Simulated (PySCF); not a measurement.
Job for PySCF: R-M06-2X/6-31G* on C3H6O (SMILES CCC=O), a point of a torsion scan.

```python
from pyscf import gto, scf, dft, mp
from pyscf.data.elements import chemcore

mol = gto.M(
    atom='''
    C    -1.13475038   -0.26039594    0.06141956
    C     0.12518089    0.57793787   -0.12755205
    C     1.37314444   -0.24528648   -0.00168841
    O     2.35231069   -0.13624514   -0.68316920
    H    -1.12103565   -0.76156746    1.02690356
    H    -2.01786437    0.37144053    0.01411431
    H    -1.21036843   -1.01482017   -0.71808274
    H     0.12161614    1.08631207   -1.09299993
    H     0.17506187    1.34118995    0.65564650
    H     1.32679784   -0.99342864    0.81616068
    ''',
    basis='6-31g*',
    cart=True,
    charge=0, spin=0, verbose=3, max_memory=1800)
mf = dft.RKS(mol, xc='m062x')
mf.conv_tol = 1e-8
mf.max_cycle = 100
mf.kernel()
if not mf.converged:
    mf = mf.newton().run(mf.mo_coeff, mf.mo_occ)
```

Predict the final total energy.

-193.0444 hartree.
